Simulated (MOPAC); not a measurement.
MOPAC input (PM3):

```
PM3 PRECISE GNORM=0.05 LET XYZ UHF MS=0.5 GEO-OK AUX(PRECISION=9) THREADS=1
C6H13

C     2.54103258 1    0.05132210 1   -0.59560414 1
C     1.14791260 1    0.49353876 1   -0.85124403 1
C     0.08739898 1   -0.19980636 1    0.02071572 1
C     0.28301284 1    0.15051295 1    1.49606608 1
C    -1.32139996 1    0.14446140 1   -0.47608797 1
C    -2.44716170 1   -0.60875689 1    0.22786842 1
H     3.38311664 1    0.69923804 1   -0.79448809 1
H     2.74971677 1   -0.97736411 1   -0.33030100 1
H     1.06782513 1    1.57963472 1   -0.72370126 1
H     0.89128803 1    0.30998714 1   -1.90814341 1
H     0.22630662 1   -1.28266885 1   -0.09503282 1
H     1.30398554 1   -0.06355161 1    1.81538013 1
H    -0.39346564 1   -0.41083081 1    2.14093727 1
H     0.09940686 1    1.21616258 1    1.66292794 1
H    -1.37097887 1   -0.06416655 1   -1.54931427 1
H    -1.47927914 1    1.22369596 1   -0.36851189 1
H    -2.29681252 1   -1.68933742 1    0.16045827 1
H    -2.51269251 1   -0.34865773 1    1.28519622 1
H    -3.41318877 1   -0.37977299 1   -0.22569165 1
```

Output:

```
 *******************************************************************************
 **                                                                           **
 **                              MOPAC v23.2.5                                **
 **                                                                           **
 *******************************************************************************
 ** MOPAC's Digital Object Identifier: https://doi.org/10.5281/zenodo.6511958 **
 **                                                                           **
 ** Please cite the open-source release paper for use of this MOPAC version:  **
 ** J. E. Moussa and J. J. P. Stewart (2026)                                  **
 ** MOPAC: An open-source semiempirical molecular orbital program             **
 ** J. Open Source Softw., 11(119), 8025, https://doi.org/10.21105/joss.08025 **
 *******************************************************************************

                              PM3 CALCULATION RESULTS

 *******************************************************************************
 *  PM3        - The PM3 Hamiltonian to be used
 *  GEO-OK     - OVERRIDE INTERATOMIC DISTANCE AND OTHER SAFETY CHECKS
 *  UHF        - UNRESTRICTED HARTREE-FOCK CALCULATION
 *  MS=        - IN MECI, MAGNETIC COMPONENT OF SPIN =  0.5
 *  LET        - OVERRIDE SOME SAFETY CHECKS
 *  PRECISE    - TIGHTER CRITERIA TO BE USED
 *  XYZ        - CARTESIAN COORDINATE SYSTEM TO BE USED
 *  GNORM      - EXIT WHEN GRADIENT NORM DROPS BELOW 0.050
 *  AUX        - OUTPUT AUXILIARY INFORMATION
 *******************************************************************************
PM3 PRECISE GNORM=0.05 LET XYZ UHF MS=0.5 GEO-OK AUX(PRECISION=9) THREADS=1
 C6H13

   ATOM   CHEMICAL          X               Y               Z
  NUMBER   SYMBOL      (ANGSTROMS)     (ANGSTROMS)     (ANGSTROMS)

     1       C          2.54103258  *   0.05132210  *  -0.59560414  *
     2       C          1.14791260  *   0.49353876  *  -0.85124403  *
     3       C          0.08739898  *  -0.19980636  *   0.02071572  *
     4       C          0.28301284  *   0.15051295  *   1.49606608  *
     5       C         -1.32139996  *   0.14446140  *  -0.47608797  *
     6       C         -2.44716170  *  -0.60875689  *   0.22786842  *
     7       H          3.38311664  *   0.69923804  *  -0.79448809  *
     8       H          2.74971677  *  -0.97736411  *  -0.33030100  *
     9       H          1.06782513  *   1.57963472  *  -0.72370126  *
    10       H          0.89128803  *   0.30998714  *  -1.90814341  *
    11       H          0.22630662  *  -1.28266885  *  -0.09503282  *
    12       H          1.30398554  *  -0.06355161  *   1.81538013  *
    13       H         -0.39346564  *  -0.41083081  *   2.14093727  *
    14       H          0.09940686  *   1.21616258  *   1.66292794  *
    15       H         -1.37097887  *  -0.06416655  *  -1.54931427  *
    16       H         -1.47927914  *   1.22369596  *  -0.36851189  *
    17       H         -2.29681252  *  -1.68933742  *   0.16045827  *
    18       H         -2.51269251  *  -0.34865773  *   1.28519622  *
    19       H         -3.41318877  *  -0.37977299  *  -0.22569165  *

          CARTESIAN COORDINATES

    NO.       ATOM           X           Y           Z

     1         C          2.5410      0.0513     -0.5956
     2         C          1.1479      0.4935     -0.8512
     3         C          0.0874     -0.1998      0.0207
     4         C          0.2830      0.1505      1.4961
[...]
      MOLECULAR POINT GROUP   :   C1

          ALPHA EIGENVALUES
 -39.92353 -32.51089 -28.46606 -24.81916 -21.07096 -19.90637 -16.36777 -16.18289
 -15.10941 -14.75167 -14.11412 -13.49035 -13.25054 -12.78024 -12.56279 -11.95774
 -11.63119 -11.51959  -9.28220   3.15240   3.56356   3.72152   3.77046   3.85889
   3.94360   4.09338   4.22386   4.28420   4.42438   4.55509   4.66504   4.80407
   4.89903   4.92467   5.14815   5.26940   5.35204

           BETA EIGENVALUES
 -39.83445 -32.15550 -28.25082 -24.47627 -20.66365 -19.83538 -16.31427 -16.07861
 -14.97817 -14.59938 -13.95816 -13.31173 -13.11753 -12.66711 -12.40254 -11.92644
 -11.61512 -11.50181   1.09733   3.39662   3.71441   3.77934   3.85993   3.94233
   4.08286   4.13362   4.31300   4.37695   4.47547   4.58124   4.71841   4.82861
   5.00343   5.08443   5.16988   5.52217   5.59112

              NET ATOMIC CHARGES AND DIPOLE CONTRIBUTIONS

  ATOM NO.   TYPE          CHARGE      No. of ELECS.   s-Pop       p-Pop
    1          C          -0.227105        4.2271     1.22429     3.00282
    2          C          -0.061699        4.0617     1.14687     2.91483
    3          C          -0.078921        4.0789     1.17823     2.90069
    4          C          -0.121022        4.1210     1.14448     2.97654
    5          C          -0.099160        4.0992     1.16221     2.93695
    6          C          -0.118502        4.1185     1.14072     2.97778
    7          H           0.081145        0.9189     0.91886
    8          H           0.087625        0.9124     0.91237
    9          H           0.059941        0.9401     0.94006
   10          H           0.059304        0.9407     0.94070
   11          H           0.065678        0.9343     0.93432
   12          H           0.042829        0.9572     0.95717
   13          H           0.046562        0.9534     0.95344
   14          H           0.041102        0.9589     0.95890
   15          H           0.049365        0.9506     0.95063
   16          H           0.049775        0.9502     0.95022
   17          H           0.038233        0.9618     0.96177
   18          H           0.045945        0.9541     0.95405
   19          H           0.038905        0.9611     0.96110
 DIPOLE           X         Y         Z       TOTAL
 POINT-CHG.    -0.252     0.049    -0.022     0.258
 HYBRID         0.039     0.023     0.011     0.046
 SUM           -0.214     0.072    -0.011     0.226

          ATOMIC ORBITAL ELECTRON POPULATIONS

     Atom    s        px        py        pz
    1  C   1.22429   0.96663   1.01477   1.02142
    2  C   1.14687   0.93859   0.99031   0.98592
    3  C   1.17823   0.94548   1.00150   0.95371
    4  C   1.14448   1.01151   1.00933   0.95570
    5  C   1.16221   0.94597   0.99674   0.99424
    6  C   1.14072   0.97893   0.99372   1.00513
    7  H   0.91886
    8  H   0.91237
    9  H   0.94006
   10  H   0.94070
   11  H   0.93432
   12  H   0.95717
   13  H   0.95344
   14  H   0.95890
   15  H   0.95063
   16  H   0.95022
   17  H   0.96177
   18  H   0.95405
   19  H   0.96110

                    (SZ)    =    0.500000
                    (S**2)  =    0.770249

          ATOMIC ORBITAL SPIN POPULATIONS

    Atom   Total    s     px     py     pz
         Atomic
    1  C  1.1710  0.072  0.080  0.428  0.592
    2  C -0.1291 -0.016 -0.051 -0.033 -0.030
    3  C  0.0123  0.002  0.004  0.003  0.003
    4  C -0.0017 -0.000 -0.000 -0.000 -0.001
    5  C -0.0027 -0.001 -0.002 -0.000 -0.000
    6  C  0.0003  0.000  0.000  0.000  0.000
    7  H -0.0790 -0.079
    8  H -0.0773 -0.077
    9  H  0.0493  0.049
   10  H  0.0577  0.058
   11  H -0.0017 -0.002
   12  H  0.0002  0.000
   13  H  0.0003  0.000
   14  H  0.0002  0.000
   15  H  0.0002  0.000
   16  H  0.0002  0.000
   17  H -0.0000 -0.000
   18  H -0.0000 -0.000
   19  H -0.0001 -0.000

 **********************
 *                    *
 * JOB ENDED NORMALLY *
 *                    *
 **********************

 == MOPAC DONE ==
```

The geometry given is a B3LYP-D3(BJ)/def2-TZVP minimum.
